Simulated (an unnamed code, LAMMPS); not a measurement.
**A faulty run on glassy 83P2O5-8BaO-8K2O (mol %) (75 atoms)**

Program: the unnamed code. The cell: 20 P, 1 Ba, 2 K and 52 O.

input.yaml reads:

```yaml
crystal:
  lattice:
    - [10.26485, 0.0, 0.0]
    - [0.0, 10.26485, 0.0]
    - [0.0, 0.0, 10.26485]
  atoms:
    - { symbol: P, position: [0.94714, 0.74086, 0.56353] }
    - { symbol: P, position: [0.69953, 0.16066, 0.76623] }
    - { symbol: P, position: [0.2919, 0.96128, 0.61009] }
    - { symbol: P, position: [0.49632, 0.91135, 0.03265] }
    - { symbol: P, position: [0.69287, 0.62357, 0.66943] }
    - { symbol: P, position: [0.36544, 0.14092, 0.31098] }
    - { symbol: P, position: [0.56378, 0.85567, 0.54885] }
    - { symbol: P, position: [0.1477, 0.65401, 0.94495] }
    - { symbol: P, position: [0.30079, 0.26638, 0.58546] }
    - { symbol: P, position: [0.73679, 0.30834, 0.02925] }
    - { symbol: P, position: [0.95755, 0.0115, 0.69029] }
    - { symbol: P, position: [0.12637, 0.98103, 0.20472] }
    - { symbol: P, position: [0.88153, 0.56414, 0.03524] }
    - { symbol: P, position: [0.19624, 0.69175, 0.24655] }
    - { symbol: P, position: [0.49571, 0.73339, 0.27609] }
    - { symbol: P, position: [0.60658, 0.34886, 0.55701] }
    - { symbol: P, position: [0.43494, 0.34659, 0.09215] }
    - { symbol: P, position: [0.24418, 0.25707, 0.87677] }
    [... 51 atom lines left out ...]
    - { symbol: O, position: [0.29281, 0.28865, 0.7425] }
    - { symbol: O, position: [0.03576, 0.98424, 0.81702] }
    - { symbol: O, position: [0.79798, 0.68632, 0.02039] }
    - { symbol: O, position: [0.37365, 0.47121, 0.13365] }
    - { symbol: O, position: [0.82548, 0.08796, 0.726] }
    - { symbol: O, position: [0.1837, 0.35242, 0.55837] }
kpoints:
  mp_grid: { grid: [1, 1, 1] }
hamiltonian:
  xc: pbe
scf:
  occupations: { method: fermi_dirac, width: 0.025 }
  eigensolver: { kind: { support_functions: { accuracy: medium, radius: 2.0 } } }
  max_iter: 50
output:
  forces: true
```

Run with:

```
> dft run input.yaml --threads 4 --pin off --max-ram 8192MiB --backend cpu --events-out ev --progress --plain --runs-dir out
```

Output:

```text
Warning: scf.eigensolver.kind.support_functions: disabling space-group detection — the functions' gradient is summed over unrotated k-points, so no spatial operation reduces the k-mesh or symmetrises the density; time reversal is kept, so that k and −k are solved as one point where they differ and the mesh holds both, and exact exchange and, on two spinor components, a DFT+U term hold to it where the run has them: [...]
Warning: basis.ecutwfc = 464 eV, auto-derived: no grid that the accuracy of the support functions lays serves the files at the lower one that their records recommend; a deck with other species or settings can derive another value
settings of this run that can trade accuracy for cost: scf.eigensolver.kind.support_functions [...]
Engine: dft, aarch64-unknown-linux-gnu
Pseudopotentials: kind: paw
Pseudopotential: P, paw, valence charge 5, recommended cutoff 420 eV (normal), P.paw
Pseudopotential: Ba, paw, valence charge 10, recommended cutoff 420 eV (normal), Ba.paw
Pseudopotential: K, paw, valence charge 9, recommended cutoff 420 eV (normal), K.paw
Pseudopotential: O, paw, valence charge 6, recommended cutoff 420 eV (normal), O.paw
[... 5 lines on functional and potentials left out ...]
Error: SCF: the radius of support functions is under 3.51 Å, the least for these sites at the functions' level (scf.eigensolver.kind.support_functions.accuracy). Use scf.eigensolver.kind: auto, or type scf.eigensolver.kind.support_functions.radius at least as long, [...]
```

It took 12 s on 4 threads of Arm Neoverse N1, shared host; peak memory 0.32 GiB.

**Question.** What is wrong with this input, and how is it mended?

A radius far too short: support_functions.radius = 2.0.

The fix is to leave the radius at the level's default.

The run ended with an error.

[Logs are printed without paths, hosts, clocks, repeated set-up lines and the standing remarks that a program may print on its own settings, such as how far it seeks lower states.]

[Hosts, paths, dates, database ids (printed as entryN), source tags and the programs' standing remarks are cut or masked in the printed files.]
